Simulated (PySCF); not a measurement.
Gas-phase reaction: 4 SiH₂ + C₄H₁₀ (n-butane) → 2 Si₂H₆ + C₄H₆ (butadiene)

Energies from PySCF, thermal terms from the rigid-rotor harmonic-oscillator model, ideal gas at 1 bar. † marks an energy on the PBE0/def2-TZVP geometry and frequencies; other levels use their own. 6-31G* has spherical d functions here. All species are closed-shell singlets.

LDA/def2-TZVP† gives ΔH°(298 K) = -769 kJ.

Question: What do HF/6-31G*, PBE/def2-SVP, ωB97M-V/def2-TZVP† give?

Answer: HF/6-31G*: -607 kJ; PBE/def2-SVP: -709 kJ; ωB97M-V/def2-TZVP†: -659 kJ. For scale, ΔH°(298 K) is -769 kJ at this level, -659 kJ at ωB97M-V/def2-TZVP†, and runs from -770 to -607 kJ over the 17 levels computed.
